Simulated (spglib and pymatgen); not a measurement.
## FeCu2SiS4: one structure

An unreduced description of a crystal follows.

```xyz
16
Lattice="-3.6321 -1.8080 8.8873 -1.4307 10.9851 3.2100 0.0077 -2.9998 -6.7568" Properties=species:S:1:pos:R:3 pbc="T T T"
Cu    -2.1518     6.4876    -1.2618
Cu    -1.9938     3.2658     4.2131
Cu    -2.1556     7.9724     2.0824
Cu    -1.9899     1.7507     0.8005
Fe    -3.9256     0.0444     3.5985
Fe    -3.9518     6.4511     4.7984
S     -3.8703     3.4823     8.0620
S     -2.2276     3.7238     1.9669
S     -1.9968     2.2907    -1.4409
S     -2.0451    -1.2047     4.1552
S     -0.1168    -0.9902    -2.0811
S     -3.8666     2.0393     4.8118
S     -0.1131    -2.4331    -5.3313
S     -2.0538    -2.4871     0.6802
Si    -3.8628     1.6222     6.9424
Si    -4.0116     7.8664     8.2144
```

Q: Reduce this cell to its standard setting and name the space group.

A: Orthorhombic, point group mm2, Pearson symbol oP16; the primitive cell holds 16 atoms. Sites, in one of the equivalent choices of origin:

Space group Pmn2₁ (No. 31); a = 7.393 Å, b = 6.387 Å, c = 6.130 Å, α = β = γ = 90.00°

```csv
atom,site,symmetry,x,y,z
Fe,2a,m..,0.5000,0.1549,0.0020
Si,2a,m..,0.0000,0.1718,0.0010
Cu,4b,1,0.2525,0.3258,0.4918
S,2a,m..,0.0000,0.1753,0.6466
S,2a,m..,0.0000,0.8543,0.1228
S,4b,1,0.2405,0.3319,0.1170
```

Structure: Materials Project mp-1188558, relaxed with DFT. Analysis: spglib and pymatgen, 0.01 Å.
